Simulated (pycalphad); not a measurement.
# Effect of Al content in Zn-Al

All values are pycalphad results on the COST 507 light-alloy database (1999) (1 atm), not direct measurements. These are 1990s assessments: newer ones move some temperatures and phases. Phase fractions are per mole of atoms. Kinetics are ignored, which matters at the lower temperatures.

| alloy | liquidus (°C) | first solid | solidus (°C) | phases at 97 °C |
|---|---|---|---|---|
| Zn-0.31Al (at.%) | 418 | hcp (Zn) | 416 | hcp (Zn) 1.00, fcc under 0.01 |
| Zn-0.92Al (at.%) | 416 | hcp (Zn) | 409 | hcp (Zn) 0.99, fcc 0.01 |
| Zn-1.23Al (at.%) | 415 | hcp (Zn) | 405 | hcp (Zn) 0.99, fcc 0.01 |
| Zn-1.85Al (at.%) | 413 | hcp (Zn) | 397 | hcp (Zn) 0.98, fcc 0.02 |
| Zn-3.69Al (at.%) | ? | hcp (Zn) | ? | ? |

### Question
What belongs in the gaps?

### Answer

- Zn-3.69Al (at.%), liquidus (°C): 406
- Zn-3.69Al (at.%), solidus (°C): 381
- Zn-3.69Al (at.%), phases at 97 °C: hcp (Zn) 0.96, fcc 0.04
